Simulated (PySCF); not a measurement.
Gas-phase reaction: 3 SiH3 + SiH ⇌ 2 Si2H5

Method: PySCF energies plus ideal-gas RRHO corrections (1 bar). † marks an energy on the PBE0/def2-TZVP geometry and frequencies; other levels use their own. 6-31G* has spherical d functions here. Open shells (unrestricted): SiH3 (multiplicity 2), SiH (multiplicity 2, electronic degeneracy 4), Si2H5 (multiplicity 2). Spin-orbit splitting is ignored; it lowers the true energy and changes the entropy of SiH. B3LYP is the form with VWN-RPA correlation. Si2H5: computed as isolated molecules; such fragments, hydroxides, amides, oligomers or adducts are transient or little studied in the gas. The harmonic model lacks anharmonicity and excited electronic states, which grow with temperature; levels with a mode under 35 cm⁻¹ are left out. Internal rotation in Si2H5 is treated as a harmonic vibration of one conformer, which makes the entropy rough.

ΔH° and ΔS° at 298 K: B3LYP/6-31G* -471 kJ, -266 J/K; BLYP/def2-TZVP† -455 kJ, -265 J/K; HF/6-31G* -380 kJ, -270 J/K.

### Question
With the heat capacities included, give log10 K (1 bar) at 800, 1200, 1600, 1800, 2000 K from B3LYP/6-31G*, BLYP/def2-TZVP†, HF/6-31G*.

### Answer
| T (K) | B3LYP/6-31G* | BLYP/def2-TZVP† | HF/6-31G* |
|---|---|---|---|
| 800 | 17.1 | 16.1 | 10.9 |
| 1200 | 7.1 | 6.5 | 2.9 |
| 1600 | 2.3 | 1.8 | -1.0 |
| 1800 | 0.7 | 0.2 | -2.3 |
| 2000 | -0.6 | -1.0 | -3.3 |
